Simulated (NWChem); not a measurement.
```tsv
	SMILES	formula	geometry optimised at
A	F[Si@@H]([SiH2]Cl)Cl	Si2H3Cl2F	PBE0/def2-SVP
B	C1=C[Si@H](F)O1	C2H3FOSi	PBE-D3(BJ)/def2-SVP
C	O=P(O)(O)O	H3PO4	PBE0/def2-SVP
D	FC(Cl)(Cl)Cl	CCl3F	PBE0/def2-SVP
```

Q: Rank by solvation free energy in water, lowest first, as NWChem gives it at PBE0/def2-SVP with SMD on gas-phase geometries. Flexible species stand in one conformer each, which need not be the lowest.

A: C (-15.9 kcal/mol), B (-1.3 kcal/mol), A (0.8 kcal/mol), D (1.8 kcal/mol)
